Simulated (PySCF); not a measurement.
Gas-phase reaction: 3 GaH + N2 + NH3 → 3 GaNH2

Energies from PySCF, thermal terms from the rigid-rotor harmonic-oscillator model, ideal gas at 1 bar. † marks an energy on the PBE0/def2-TZVP geometry and frequencies; other levels use their own. 6-31G* has spherical d functions here. All species are closed-shell singlets. B3LYP is the form with VWN-RPA correlation. Ga: all electrons, no relativistic terms. GaH, GaNH2: computed as isolated molecules; such fragments, hydroxides, amides, oligomers or adducts are transient or little studied in the gas. The harmonic model lacks anharmonicity and excited electronic states, which grow with temperature; levels with a mode under 35 cm⁻¹ are left out.

ΔH° and ΔS° at 298 K: B3LYP/def2-TZVP† -297 kJ, -229 J/K; BLYP/def2-TZVP† -283 kJ, -229 J/K; HF/6-31G* -172 kJ, -234 J/K.

### Question
With the heat capacities included, give log10 K (1 bar) at 600, 800, 1000, 1200, 1600 K from B3LYP/def2-TZVP†, BLYP/def2-TZVP†, HF/6-31G*.

### Answer
```tsv
T (K)	B3LYP/def2-TZVP†	BLYP/def2-TZVP†	HF/6-31G*
600	13.9	12.7	2.7
800	7.5	6.6	-1.0
1000	3.7	3.0	-3.2
1200	1.1	0.5	-4.6
1600	-2.0	-2.5	-6.4
```
